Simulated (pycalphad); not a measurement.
# Freezing of Cu-Mg alloys with rising Mg

CALPHAD calculation (pycalphad, COST 507 light-alloy database (1999)), 1 atm. The data set is of 1999 and partly superseded. Amounts are mole fractions of atoms.

Scheil-Gulliver runs (no diffusion in the solid, steps of 2 K) beside full equilibrium.

```json
[
 {"alloy": "Cu-2.77Mg (at.%)", "liquidus (K)": "1325", "Scheil, half solid (K)": "1291", "Scheil, 80 % solid (K)": "1186", "Scheil, invariant end (K)": "999", "liquid left at that end": "0.09", "equilibrium solidus (K)": "1143"},
 {"alloy": "Cu-4.15Mg (at.%)", "liquidus (K)": "1306", "Scheil, half solid (K)": "1251", "Scheil, 80 % solid (K)": "1092", "Scheil, invariant end (K)": "999", "liquid left at that end": "0.14", "equilibrium solidus (K)": "1085"},
 {"alloy": "Cu-5.53Mg (at.%)", "liquidus (K)": "1285", "Scheil, half solid (K)": "1209", "Scheil, 80 % solid (K)": "1008", "Scheil, invariant end (K)": "999", "liquid left at that end": "0.19", "equilibrium solidus (K)": "1039"},
 {"alloy": "Cu-16.59Mg (at.%)", "liquidus (K)": "…", "Scheil, half solid (K)": "…", "Scheil, 80 % solid (K)": "…", "Scheil, invariant end (K)": "999", "liquid left at that end": "…", "equilibrium solidus (K)": "…"}
]
```

Question: Some entries are withheld; supply them.

Answer: 
- Cu-16.59Mg (at.%), liquidus (K): 1085
- Cu-16.59Mg (at.%), Scheil, half solid (K): at the invariant end
- Cu-16.59Mg (at.%), Scheil, 80 % solid (K): at the invariant end
- Cu-16.59Mg (at.%), liquid left at that end: 0.72
- Cu-16.59Mg (at.%), equilibrium solidus (K): 999
